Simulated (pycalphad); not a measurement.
Source of the numbers: pycalphad with the COST 507 light-alloy database (1999); pressure 1 atm. The database dates from 1999; later assessments differ in places, in temperatures and in the compounds included. Amounts are mole fractions of atoms.

Compare equilibrium and Scheil-Gulliver solidification of Al-7.36Sn-0.69Zn (at.%).

Both start at the liquidus, 895 K. In full equilibrium the last liquid goes at 497 K (range 398 K), and at 460 K the alloy holds fcc + bct (Sn). With no diffusion in the solid (Scheil-Gulliver, steps of 2 K) the liquid lasts to an invariant point at 471 K (range 424 K), where the last 0.02 of it freezes; the solid then holds fcc 0.92, bct (Sn) 0.07, hcp (Zn) under 0.01.

| last step ahead of the change, T (K) | liquid left there | liquid composition there (at.%) | solids forming below it |
|---|---|---|---|
| 895 | 1.00 | 7.4 Sn, 0.69 Zn | fcc |
| 493 | 0.08 | 94.1 Sn, 4.3 Zn | bct (Sn) + fcc |
| 471 | 0.02 | 85.4 Sn, 13.4 Zn | bct (Sn) + fcc + hcp (Zn) |
Solids once formed stay as they are in this model, so peritectic reactions do not proceed; the changes are located to one step.
